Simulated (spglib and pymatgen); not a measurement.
BiIO4: orthorhombic, a = 5.6411 Å, b = 11.0681 Å, c = 5.7123 Å, α = 90.00°, β = 90.00°, γ = 90.00°.

### Question
Compute d for (011) and (111) and their interplanar angle.

### Answer
d(011) = 5.076 Å, d(111) = 3.773 Å, angle between normals 42.0°; both lie in the zone [0 1 -1].

### Question
Compute d for (011) and (321) and their interplanar angle.

### Answer
d(011) = 5.076 Å, d(321) = 1.700 Å, angle between normals 66.1°; both lie in the zone [-1 3 -3].

### Question
Compute d for (313) and (3 -1 -1) and their interplanar angle.

### Answer
d(313) = 1.328 Å, d(3 -1 -1) = 1.763 Å, angle between normals 64.7°; both lie in the zone [1 6 -3].

Coordinates from mp-1191266 of the Materials Project (computed, not measured). (spglib and pymatgen; tolerance 0.01 Å.)
